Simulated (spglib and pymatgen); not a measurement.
FeCoSn2 in P2/m

Space group P2/m (No. 10); a = 5.1683 Å, b = 4.3337 Å, c = 9.3914 Å, α = γ = 90.00°, β = 90.44°

```json
[
 {"atom": "Fe", "site": "1g", "symmetry": "2/m", "x": "0.5000", "y": "0.0000", "z": "0.5000"},
 {"atom": "Fe", "site": "1d", "symmetry": "2/m", "x": "0.5000", "y": "0.0000", "z": "0.0000"},
 {"atom": "Fe", "site": "1c", "symmetry": "2/m", "x": "0.0000", "y": "0.0000", "z": "0.5000"},
 {"atom": "Co", "site": "2m", "symmetry": "m", "x": "0.7463", "y": "0.0000", "z": "0.2496"},
 {"atom": "Co", "site": "1a", "symmetry": "2/m", "x": "0.0000", "y": "0.0000", "z": "0.0000"},
 {"atom": "Sn", "site": "2n", "symmetry": "m", "x": "0.7511", "y": "0.5000", "z": "0.0868"},
 {"atom": "Sn", "site": "2n", "symmetry": "m", "x": "0.2510", "y": "0.5000", "z": "0.5878"},
 {"atom": "Sn", "site": "2m", "symmetry": "m", "x": "0.2466", "y": "0.0000", "z": "0.2495"}
]
```

Q: Describe the stacking of atomic layers parallel to (110) and the surface mesh of an ideal cut.

A: Surface mesh 6.745 Å × 9.391 Å, angle 90.3°, area 63.34 Å². The stacking repeats (up to a lateral shift) every 3.321 Å. Layers (atoms within 0.1 Å grouped), per mesh:

| layer | height (Å) | atoms | gap to next (Å) |
|---|---|---|---|
| 1 | 0.00 | Fe Co | 0.83 |
| 2 | 0.83 | Sn3 Co | 0.83 |
| 3 | 1.66 | Fe2 | 0.83 |
| 4 | 2.49 | Co Sn3 | 0.83 |

The structure is the DFT-relaxed one (GGA, GGA+U or r2SCAN) of Materials Project entry mp-1225200. Worked out with spglib and pymatgen to 0.01 Å.
